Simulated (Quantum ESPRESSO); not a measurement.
```xyz
13
Lattice="2.6244 1.5152 8.0171 -2.6244 1.5152 8.0171 0.0000 -3.0304 8.0171" Properties=species:S:1:pos:R:3 pbc="T T T"
Ba     0.0000     0.0000     0.0000
Pb     0.0000     0.0000     5.2086
Pb     0.0000     0.0000    18.8429
C      0.0000     0.0000    10.3376
C      0.0000     0.0000    13.7138
O     -1.1254     0.6498    10.3571
O      1.1254    -0.6498    13.6943
O      0.0000    -1.2995    10.3571
O      0.0000     1.2995    13.6943
O      1.1254     0.6498    10.3571
O     -1.1254    -0.6498    13.6943
F      0.0000     0.0000     7.4516
F      0.0000     0.0000    16.5998
```
The geometry is a computed Materials Project entry, not a measured one. It is BaPb2C2(O3F)2 in R-3m; whether this form has been observed was not checked. Stability against distortions was not tested. Forces on the atoms reach 0.25 eV/Å at this level.

A lattice sum over point charges, one formal value an element (Ba +2, Pb +2, C +4, O -2, F -1), with no Sternheimer factor, costs far less than a self-consistent run. Taken along the main axis of each site's self-consistent tensor, it gives:

```json
[
 {"site": "Ba (atom 1)", "V along that axis, point charges (a.u.)": "-0.020"},
 {"site": "Pb (atoms 2, 3)", "V along that axis, point charges (a.u.)": "-0.007"},
 {"site": "C (atoms 4, 5)", "V along that axis, point charges (a.u.)": "0.385"},
 {"site": "O (atoms 6, 7, 8, 9, 10, 11)", "V along that axis, point charges (a.u.)": "0.448"},
 {"site": "F (atoms 12, 13)", "V along that axis, point charges (a.u.)": "0.048"}
]
```

Problem. How do the values of a PBE PAW density (pw.x of a modified build of Quantum ESPRESSO, JTH datasets) with the all-electron reconstruction of Petrilli and co-workers compare?

Solution. 
```
site  Vzz, PAW (a.u.)  PAW over point charges
----  ---------------  ----------------------
Ba             -0.522                      26
Pb             -1.636                     240
C               0.361                     0.9
O               1.111                     2.5
F               0.626                      13
```
  Cores are frozen. Against all-electron runs on small test molecules, this scheme's |Vzz| missed by +9 % on C, −2 to +6 % on O, −6 to +4 % (−29 % in KF) on F. Ba, Pb had no test against all-electron runs. Spin–orbit coupling is left out, a limit on Ba, Pb.
